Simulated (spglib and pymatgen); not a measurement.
Total pair distribution g(r) of the ideal crystal, all pairs weighted alike, broadened by a Gaussian of σ = 0.08 Å:

```
r (Å)  g(r)
-----  ----
2.1    0.00
2.2    0.01
2.3    0.35
2.4    3.20
2.5    6.08
2.6    2.44
2.7    0.49
2.8    2.14
2.9    3.31
3.0    1.08
3.1    0.07
3.2    0.00
3.3    0.00
3.4    0.00
3.5    0.00
3.6    0.00
3.7    0.00
3.8    0.01
3.9    0.33
4.0    2.26
4.1    3.25
4.2    0.98
4.3    0.06
4.4    0.00
4.5    0.01
4.6    0.43
4.7    3.13
4.8    4.89
4.9    2.35
5.0    1.62
5.1    0.59
5.2    0.05
5.3    0.00
5.4    0.00
5.5    0.00
5.6    0.11
5.7    0.63
5.8    0.77
5.9    0.20
6.0    0.02
```

Problem. Pick the candidate that matches the pair distribution.
(A) Mn3Si, Fm-3m (No. 225), a = b = c = 5.6438 Å, α = β = γ = 90.00°
(B) MnI2, P-3m1 (No. 164), a = b = 4.1686 Å, c = 7.1462 Å, α = β = 90.00°, γ = 120.00°
(C) Mn3Ge, Fm-3m (No. 225), a = b = c = 5.7649 Å, α = β = γ = 90.00°
(D) MnCl2, R-3m, hexagonal axes (No. 166), a = b = 3.6897 Å, c = 18.2221 Å, α = β = 90.00°, γ = 120.00°

Solution. C, Mn3Ge, Fm-3m (No. 225), a = b = c = 5.7649 Å, α = β = γ = 90.00°

Other candidates: MnI2, DFT-relaxed, Materials Project mp-28013; MnCl2, DFT-relaxed, Materials Project mp-28233; Mn3Si, DFT-relaxed, Materials Project mp-20211.

The structure is the DFT-relaxed one (GGA, GGA+U or r2SCAN) of Materials Project entry mp-865027. Analysis: spglib and pymatgen, 0.01 Å.
